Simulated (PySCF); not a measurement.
Gas-phase reaction: SiF(OH)3 + 4 SiF3 → 2 SiF2 + 3 FO + 3 SiHF2

Method: PySCF energies plus ideal-gas RRHO corrections (1 bar). † marks an energy on the PBE0/def2-TZVP geometry and frequencies; other levels use their own. CCSD(T) freezes the core. 6-31G* has spherical d functions here. Open shells (unrestricted): SiF3 (multiplicity 2), FO (multiplicity 2, electronic degeneracy 4), SiHF2 (multiplicity 2); the rest are closed-shell singlets. Spin-orbit splitting is ignored; it lowers the true energy and changes the entropy of FO. B3LYP is the form with VWN-RPA correlation. No R ln 2 is added for the mirror-image form of SiF(OH)3. SiF(OH)3, SiHF2: computed as isolated molecules; such fragments, hydroxides, amides, oligomers or adducts are transient or little studied in the gas. CCSD(T) isn't extrapolated to the basis-set limit; its ΔH°(298 K) is 2460.3 kJ in def2-SVP and 2660.4 kJ in def2-TZVPP. The harmonic model lacks anharmonicity and excited electronic states, which grow with temperature; levels with a mode under 35 cm⁻¹ are left out. Internal rotation in SiF(OH)3 is treated as a harmonic vibration of one conformer, which makes the entropy rough. Warning, point group unlike the PBE0 one: SiF(OH)3 (B3LYP/6-31G*).

ΔH° and ΔS° at 298 K: B3LYP/6-31G* 2391 kJ, 504 J/K; B3LYP/def2-TZVP† 2531 kJ, 522 J/K; CCSD(T)/def2-SVP† 2460 kJ, 522 J/K; CCSD(T)/def2-TZVPP† 2660 kJ, 522 J/K; M06-2X/def2-TZVP† 2741 kJ, 522 J/K.

### Question
With the heat capacities included, give log10 K (1 bar) at 800, 1400, 1600, 2000, 2500 K from B3LYP/6-31G*, B3LYP/def2-TZVP†, CCSD(T)/def2-SVP†, CCSD(T)/def2-TZVPP†, M06-2X/def2-TZVP†.

### Answer
```csv
T (K),B3LYP/6-31G*,B3LYP/def2-TZVP†,CCSD(T)/def2-SVP†,CCSD(T)/def2-TZVPP†,M06-2X/def2-TZVP†
800,-130.2,-138.4,-133.8,-146.9,-152.1
1400,-63.8,-68.1,-65.5,-72.9,-75.9
1600,-52.8,-56.4,-54.1,-60.7,-63.3
2000,-37.5,-40.2,-38.3,-43.5,-45.6
2500,-25.3,-27.2,-25.7,-29.9,-31.6
```
